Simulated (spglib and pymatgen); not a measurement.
The cell below is in an arbitrary setting: basis, origin, orientation and order of atoms are not standard.

```
Na2HgS2
1.0
   -6.99603     2.36287    -1.10271
    8.32668    -1.76191    -6.05175
   -5.39702   -17.11915    -2.44176
Hg Na S
8 16 16
Cartesian
 -6.91742 -10.99006  -5.58469
  2.83998  -4.76496  -3.59907
  2.52570   0.03323  -6.62865
 -3.44148  -3.16862  -0.90706
 -2.15517  -8.33238  -4.82777
  0.48048   0.19881  -3.26892
  2.12383 -13.51850  -7.84171
 -8.43663  -6.73604  -2.13575
 -6.35306 -15.24158  -2.87786
  4.88165  -2.06138  -4.68075
  1.54231  -5.52026  -6.86286
 -1.91146 -11.33187  -6.72289
 -4.49235 -13.31161  -6.09588
  0.91374  -7.86639  -3.45062
 -3.08222   0.10318  -2.25391
  1.88012 -10.51901  -5.94659
 -9.27176 -12.22258  -3.16711
 -2.87930 -11.53018  -3.19334
 -1.57365 -16.33061  -5.80663
 -2.00496  -4.84738  -3.73988
  0.48403  -2.67035  -5.54698
  4.46101  -8.53927  -6.57360
  0.12122  -3.07300  -1.92206
 -5.47872  -8.55879  -3.42439
 -4.63245 -10.55073  -5.34660
  2.09330  -1.49389  -3.33493
  7.31668  -2.73287  -6.19372
 -3.41749 -12.95357  -8.61651
 -6.44566 -15.15600  -5.63851
  0.59093 -11.78971  -8.20539
 -3.60988  -6.53443  -5.15568
 -2.17835 -13.89727  -4.73910
 -0.68876 -16.57517  -8.41321
  3.27238  -3.23784  -6.89279
 -0.62226 -10.06117  -4.46409
 -1.95100  -1.99886  -4.03400
  0.65743  -5.27570  -4.25628
 -1.91236  -4.93296  -0.97923
 -6.17966  -6.19169  -1.87863
  4.60111 -11.30014  -7.32288
```

### Question
Reduce this cell to its standard setting and name the space group.

### Answer
Orthorhombic, point group mmm, Pearson symbol oP40; the primitive cell holds 40 atoms. Sites, in one of the equivalent choices of origin:

Space group Pbca (No. 61); a = 7.3019 Å, b = 18.1151 Å, c = 7.4662 Å, α = 90.00°, β = 90.00°, γ = 90.00°

| atom | site | symmetry | x | y | z |
|---|---|---|---|---|---|
| Na | 8c | 1 | 0.0002 | 0.0553 | 0.2716 |
| Na | 8c | 1 | 0.3293 | 0.1963 | 0.4560 |
| Hg | 8c | 1 | 0.2264 | 0.3887 | 0.3486 |
| S | 8c | 1 | 0.1984 | 0.1787 | 0.1139 |
| S | 8c | 1 | 0.2564 | 0.4510 | 0.0758 |

Coordinates from mp-28858 of the Materials Project (computed, not measured). Analysis: spglib and pymatgen, 0.01 Å.
